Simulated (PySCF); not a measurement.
Gas-phase reaction: 4 O₂ + C₄H₈ (cyclic) = 4 HCOOH

Energies from PySCF, thermal terms from the rigid-rotor harmonic-oscillator model, ideal gas at 1 bar. 'Table' is the NASA 1993 thermochemical table (part measured, part estimated). † marks an energy on the PBE0/def2-TZVP geometry and frequencies; other levels use their own. Open shells (unrestricted): O₂ (multiplicity 3); the rest are closed-shell singlets. B3LYP is the form with VWN-RPA correlation. The table's entry may be an old estimate for C₄H₈ (cyclic) (not checked at source).

B3LYP/def2-TZVP† gives ΔH°(298 K) = -1459.3 kJ.

Q: What does PBE/def2-SVP give, and where does the table lie?

A: PBE/def2-SVP: -1408.8 kJ. Table: -1542.7 kJ.
